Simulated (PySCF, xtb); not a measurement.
WOCl2, SMILES [Cl][W]([Cl])=[O] (connectivity only; charge and spin as stated), neutral, multiplicity 3.

Harmonic wavenumbers (cm⁻¹) from xtb with GFN2-xTB at its own minimum, in rising order: 83, 117, 121, 338, 366, 905.

Q: What does PySCF 2.14.0 with B3LYP-D3(BJ)/def2-SVP give at its own minimum? (Estimate from the structure and the level; the computed values follow.)

A: 100, 112, 179, 386, 402, 1041. Paired by order, the mean absolute difference is 50 cm⁻¹ and the zero-point energies are 2.8 and 3.2 kcal/mol.
